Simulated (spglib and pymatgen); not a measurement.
SbH$_{3}$S(O$_{2}$F$_{3}$)$_{2}$: one structure

SbH3S(O2F3)2: triclinic, a = 5.2902 Å, b = 8.1796 Å, c = 10.0262 Å, α = 87.14°, β = 75.39°, γ = 88.95°.

Question: Give the spacings of the planes (-1 0 3) and (3 1 -2) and the angle between them.

Answer: d(-1 0 3) = 2.466 Å, d(3 1 -2) = 1.469 Å, angle between normals 148.7°; both lie in the zone [-3 7 -1].

Question: Compute d for (1 2 -1) and (3 -2 2) and their interplanar angle.

Answer: d(1 2 -1) = 2.878 Å, d(3 -2 2) = 1.598 Å, angle between normals 80.9°; both lie in the zone [2 -5 -8].

Question: Compute d for (3 1 -1) and (0 -1 1) and their interplanar angle.

Answer: d(3 1 -1) = 1.581 Å, d(0 -1 1) = 6.107 Å, angle between normals 113.7°; both lie in the zone [0 -1 -1].

The structure is the DFT-relaxed one (GGA, GGA+U or r2SCAN) of Materials Project entry mp-1179614. Worked out with spglib and pymatgen to 0.01 Å.
